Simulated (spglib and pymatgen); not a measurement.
An unreduced description of a crystal follows.

```cif
data_Hf10Ni30
_chemical_formula_sum 'Hf10 Ni30'
_space_group_name_H-M_alt 'P 1'
_space_group_IT_number 1
_cell_length_a 21.82485
_cell_length_b 21.82484
_cell_length_c 21.82485
_cell_angle_alpha 166.263
_cell_angle_beta 156.091
_cell_angle_gamma 13.737
loop_
_space_group_symop_operation_xyz
  'x, y, z'
loop_
_atom_site_label
_atom_site_type_symbol
_atom_site_fract_x
_atom_site_fract_y
_atom_site_fract_z
_atom_site_occupancy
Hf1 Hf 0.16459 0.22303 0.36197 1
Hf2 Hf 0.39300 0.32795 0.80023 1
Hf3 Hf 0.75683 0.63079 0.76973 1
Hf4 Hf 0.36175 0.02587 0.16481 1
Hf5 Hf 0.99792 0.72303 0.19531 1
Hf6 Hf 0.55967 0.82795 0.96689 1
Hf7 Hf 0.59016 0.13079 0.60307 1
Hf8 Hf 0.19508 0.52587 0.99815 1
Hf9 Hf 0.12738 0.92691 0.73252 1
Hf10 Hf 0.62738 0.42691 0.23252 1
Ni1 Ni 0.48192 0.26082 0.22220 1
Ni2 Ni 0.69448 0.02463 0.99783 1
Ni3 Ni 0.48192 0.72814 0.68953 1
Ni4 Ni 0.08438 0.12568 0.08707 1
Ni5 Ni 0.06028 0.32919 0.96721 1
Ni6 Ni 0.01460 0.19546 0.68953 1
Ni7 Ni 0.08438 0.65836 0.61974 1
Ni8 Ni 0.11620 0.42691 0.72134 1
Ni9 Ni 0.10502 0.46045 0.24370 1
Ni10 Ni 0.67037 0.69546 0.34530 1
Ni11 Ni 0.27283 0.09300 0.74284 1
Ni12 Ni 0.89546 0.82365 0.79685 1
Ni13 Ni 0.64974 0.89337 0.72134 1
Ni14 Ni 0.67037 0.22814 0.87798 1
Ni15 Ni 0.39269 0.82919 0.29962 1
Ni16 Ni 0.19171 0.03017 0.50060 1
Ni17 Ni 0.85930 0.02740 0.66542 1
Ni18 Ni 0.11620 0.96045 0.25488 1
Ni19 Ni 0.06028 0.82642 0.46444 1
Ni20 Ni 0.74016 0.15836 0.27552 1
Ni21 Ni 0.63856 0.92691 0.24370 1
Ni22 Ni 0.13770 0.76082 0.87798 1
Ni23 Ni 0.69448 0.52740 0.50060 1
Ni24 Ni 0.61706 0.59300 0.08707 1
Ni25 Ni 0.56305 0.32365 0.46444 1
Ni26 Ni 0.89546 0.32642 0.29962 1
Ni27 Ni 0.63856 0.39337 0.71016 1
Ni28 Ni 0.27283 0.62568 0.27552 1
Ni29 Ni 0.85930 0.53017 0.16819 1
Ni30 Ni 0.36207 0.52463 0.66542 1
```

### Question
Reduce this cell to its standard setting and name the space group.

### Answer
Hexagonal, point group 6/mmm, Pearson symbol hP40; the primitive cell holds 40 atoms. Sites, in one of the equivalent choices of origin:

Space group P6₃/mmc (No. 194); a = b = 5.220 Å, c = 21.191 Å, α = β = 90.00°, γ = 120.00°

```
atom  site  symmetry       x       y       z
----  ----  --------  ------  ------  ------
Hf      4f       3m.  0.6667  0.3333  0.0461
Hf      4f       3m.  0.3333  0.6667  0.1510
Hf      2b      -6m2  0.0000  0.0000  0.2500
Ni     12k       .m.  0.3352  0.1676  0.1495
Ni      6h       mm2  0.5112  0.0224  0.2500
Ni     12k       .m.  0.1558  0.3115  0.0512
```

The structure is the DFT-relaxed one (GGA, GGA+U or r2SCAN) of Materials Project entry mp-12174. Analysis: spglib and pymatgen, 0.01 Å.
